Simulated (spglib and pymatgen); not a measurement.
Simulated powder pattern, Co Kα, λ = 1.79026 Å (kinematic, ideal powder, no thermal factors, no anomalous dispersion; the 14 strongest lines at most, above 1 %, up to 2θ = 90°):

```
2θ (°)  I/Imax (%)
------  ----------
29.08           60
35.82           33
41.59          6.9
46.78          100
51.55           42
64.36          6.1
68.30           15
72.14           11
75.90           11
79.60           17
83.25           30
```

Problem. Pick the candidate that matches the pattern.
A. MgPt, P2₁3 (No. 198), a = b = c = 5.0423 Å, α = β = γ = 90.00°
B. MgTe, F-43m (No. 216), a = b = c = 6.4640 Å, α = β = γ = 90.00°
C. MgO, Fm-3m (No. 225), a = b = c = 4.1940 Å, α = β = γ = 90.00°
D. PtS2, P-3m1 (No. 164), a = b = 3.5487 Å, c = 5.5971 Å, α = β = 90.00°, γ = 120.00°

Solution. A, MgPt, P2₁3 (No. 198), a = b = c = 5.0423 Å, α = β = γ = 90.00°

Other candidates: PtS2, DFT-relaxed, Materials Project mp-762; MgTe, DFT-relaxed, Materials Project mp-13033; MgO, DFT-relaxed, Materials Project mp-1265.

The structure is the DFT-relaxed one (GGA, GGA+U or r2SCAN) of Materials Project entry mp-12651. Worked out with spglib and pymatgen to 0.01 Å.
